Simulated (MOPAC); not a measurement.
MOPAC input (MNDO):

```
MNDO 1SCF CHARGE=1 GEO-OK AUX(PRECISION=9) THREADS=1
NO2

N     0.00000000 1    0.00000000 1    0.00000000 1
O     0.00000000 1    0.00000000 1    1.11537500 1
O    -0.00000000 1   -0.00000000 1   -1.11537500 1
```

Output:

```
 *******************************************************************************
 **                                                                           **
 **                              MOPAC v23.2.5                                **
 **                                                                           **
 *******************************************************************************
 ** MOPAC's Digital Object Identifier: https://doi.org/10.5281/zenodo.6511958 **
 **                                                                           **
 ** Please cite the open-source release paper for use of this MOPAC version:  **
 ** J. E. Moussa and J. J. P. Stewart (2026)                                  **
 ** MOPAC: An open-source semiempirical molecular orbital program             **
 ** J. Open Source Softw., 11(119), 8025, https://doi.org/10.21105/joss.08025 **
 *******************************************************************************

                              MNDO CALCULATION RESULTS

 *******************************************************************************
 *  MNDO       - The MNDO Hamiltonian to be used
 *  GEO-OK     - OVERRIDE INTERATOMIC DISTANCE AND OTHER SAFETY CHECKS
 *
 *
 *
 *                 CHARGE ON SYSTEM = +1
 *
 *
 *
 *  1SCF       - DO 1 SCF AND THEN STOP
 *  AUX        - OUTPUT AUXILIARY INFORMATION
 *******************************************************************************
MNDO 1SCF CHARGE=1 GEO-OK AUX(PRECISION=9) THREADS=1
 NO2

   ATOM   CHEMICAL          X               Y               Z
  NUMBER   SYMBOL      (ANGSTROMS)     (ANGSTROMS)     (ANGSTROMS)

     1       N          0.00000000  *   0.00000000  *   0.00000000  *
     2       O          0.00000000  *   0.00000000  *   1.11537500  *
     3       O         -0.00000000  *  -0.00000000  *  -1.11537500  *

          CARTESIAN COORDINATES

    NO.       ATOM           X           Y           Z

     1         N          0.0000      0.0000      0.0000
     2         O          0.0000      0.0000      1.1154
     3         O         -0.0000     -0.0000     -1.1154

  N: (MNDO): M.J.S. DEWAR, W. THIEL, J. AM. CHEM. SOC., 99, 4899, (1977)
  O: (MNDO): M.J.S. DEWAR, W. THIEL, J. AM. CHEM. SOC., 99, 4899, (1977)

           Empirical Formula: N O2  =     3 atoms

      MOLECULAR POINT GROUP   :   D*h

      RHF CALCULATION, NO. OF DOUBLY OCCUPIED LEVELS = 8

 -------------------------------------------------------------------------------
 MNDO 1SCF CHARGE=1 GEO-OK AUX(PRECISION=9) THREADS=1
 NO2

     1SCF WAS SPECIFIED, SO BFGS WAS NOT USED
     SCF FIELD WAS ACHIEVED

                              MNDO CALCULATION
                                                       MOPAC v23.2.5 Linux

          FINAL HEAT OF FORMATION =        241.79274 KCAL/MOL =    1011.66081 KJ/MOL

          COSMO AREA              =         62.52 SQUARE ANGSTROMS
          COSMO VOLUME            =         43.14 CUBIC ANGSTROMS

          IONIZATION POTENTIAL    =         21.992933 EV
          HOMO LUMO ENERGIES (EV) =        -21.993 -8.962
          NO. OF FILLED LEVELS    =          8
          MOLECULAR WEIGHT        =         46.0055         POINT GROUP:  D*h

          MOLECULAR DIMENSIONS (Angstroms)

            Atom       Atom       Distance
            O     3    O     2     2.23075
            O     3    O     2     0.00000
            N     1    O     2     0.00000

          SCF CALCULATIONS        =          1

   ATOM   CHEMICAL          X               Y               Z
  NUMBER   SYMBOL      (ANGSTROMS)     (ANGSTROMS)     (ANGSTROMS)

     1       N          0.00000000  *   0.00000000  *   0.00000000  *
     2       O          0.00000000  *   0.00000000  *   1.11537500  *
     3       O         -0.00000000  *  -0.00000000  *  -1.11537500  *

                             CARTESIAN COORDINATES

   1    N        0.000000000     0.000000000     0.000000000
   2    O        0.000000000     0.000000000     1.115375000
   3    O       -0.000000000    -0.000000000    -1.115375000

           Empirical Formula: N O2  =     3 atoms

      MOLECULAR POINT GROUP   :   D*h

                  EIGENVALUES
 -57.83254 -55.05848 -33.42412 -29.36144 -29.36144 -29.04827 -21.99293 -21.99293
  -8.96195  -8.96195  -7.49213   0.37423

              NET ATOMIC CHARGES AND DIPOLE CONTRIBUTIONS

  ATOM NO.   TYPE          CHARGE      No. of ELECS.   s-Pop       p-Pop
    1          N           0.620968        4.3790     1.41284     2.96619
    2          O           0.189516        5.8105     1.91488     3.89560
    3          O           0.189516        5.8105     1.91488     3.89560
 DIPOLE           X         Y         Z       TOTAL
 POINT-CHG.     0.000     0.000    -0.000     0.000
 HYBRID         0.000    -0.000     0.000     0.000
 SUM            0.000    -0.000    -0.000     0.000

          ATOMIC ORBITAL ELECTRON POPULATIONS

     Atom    s        px        py        pz
    1  N   1.41284   0.99504   0.99504   0.97612
    2  O   1.91488   1.50248   1.50248   0.89064
    3  O   1.91488   1.50248   1.50248   0.89064

 **********************
 *                    *
 * JOB ENDED NORMALLY *
 *                    *
 **********************

 == MOPAC DONE ==
```

The dipole moment of an ion depends on the origin.

The geometry given is a B3LYP-D3(BJ)/def2-TZVP minimum.
